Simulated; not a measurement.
# TaAs structure problem

A model phase of TaAs is cubic.

Simulated powder pattern, Ag Kα, λ = 0.560885 Å (kinematic, ideal powder, no thermal factors, no anomalous dispersion; the 18 strongest lines at most, above 1 %, up to 2θ = 30°):

| 2θ (°) | I/Imax (%) |
|---|---|
| 10.59 | 30 |
| 12.23 | 100 |
| 17.33 | 81 |
| 20.35 | 18 |
| 21.27 | 30 |
| 24.60 | 15 |
| 26.85 | 8.0 |
| 27.56 | 41 |

Question: Assign Miller indices and find the cell.

Answer: With 1/d² = (h² + k² + l²)/a², the values of sin²θ stand in the ratios 3 : 4 : 8 : 11 : 12 : 16 : 19 : 20. Centring F, a = b = c = 5.265 Å, α = β = γ = 90.00°. Lines: 10.59° (111), 12.23° (200), 17.33° (220), 20.35° (311), 21.27° (222), 24.60° (400), 26.85° (331), 27.56° (420). The structure behind the pattern has space group Fm-3m (No. 225); the lines alone need not fix it.

Cell and atoms are relaxed ones (PBE, not spin-polarised, no dispersion term). These elements were put into this structure type; it need not be a real phase. Worked out with spglib and pymatgen to 0.01 Å.
